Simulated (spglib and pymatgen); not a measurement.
# Cr3Ge in Pm-3n

Space group Pm-3n (No. 223); a = 4.549 Å, b = 4.549 Å, c = 4.549 Å, α = 90.00°, β = 90.00°, γ = 90.00°

```tsv
atom	site	symmetry	x	y	z
Cr	6c	-4m.2	0.0000	0.5000	0.2500
Ge	2a	m-3.	0.0000	0.0000	0.0000
```

### Question
Do the factor-group analysis of the Γ-point phonons.

### Answer
Point group m-3m, 8 atoms in the primitive cell, 24 modes. Γ = A2g + Eg + T1g + T2g + 3T1u + 2T2u. Acoustic: T1u. IR active: 2T1u. Raman active: Eg + T2g. Silent: A2g + T1g + 2T2u. (Labels as in phonopy's character tables, standard setting.)

### Question
Which tensor components does the point group allow?

### Answer
Point group: m-3m
Centre of inversion: yes
Chiral (Sohncke) group: no
Spontaneous polarisation: forbidden
Dielectric tensor: 1 independent; non-zero ε11, ε22, ε33
Piezoelectric tensor: all zero
Elastic tensor: 3 independent; non-zero C11, C12, C13, C22, C23, C33, C44, C55, C66

(Cartesian frame: a along x, b in the xy plane; Voigt indices.)

Structure: Materials Project mp-20685, relaxed with DFT. Worked out with spglib and pymatgen to 0.01 Å.
